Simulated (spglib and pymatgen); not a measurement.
**Ba3NbFe3(SiO7)2: a form to analyse**

Ba3NbFe3(SiO7)2: trigonal, a = 8.7042 Å, b = 8.7042 Å, c = 5.3193 Å, α = 90.00°, β = 90.00°, γ = 120.00°.

### Question
Give the spacings of the planes (132) and (031) and the angle between them.

### Answer
d(132) = 1.644 Å, d(031) = 2.272 Å, angle between normals 17.4°; both lie in the zone [-3 -1 3].

### Question
Give the spacings of the planes (211) and (3 -1 -1) and the angle between them.

### Answer
d(211) = 2.512 Å, d(3 -1 -1) = 2.512 Å, angle between normals 67.2°; both lie in the zone [0 1 -1].

### Question
Give the spacings of the planes (100) and (1 -2 2) and the angle between them.

### Answer
d(100) = 7.538 Å, d(1 -2 2) = 2.269 Å, angle between normals 90.0°; both lie in the zone [0 -1 -1].

Coordinates from mp-31758 of the Materials Project (computed, not measured). Analysis: spglib and pymatgen, 0.01 Å.
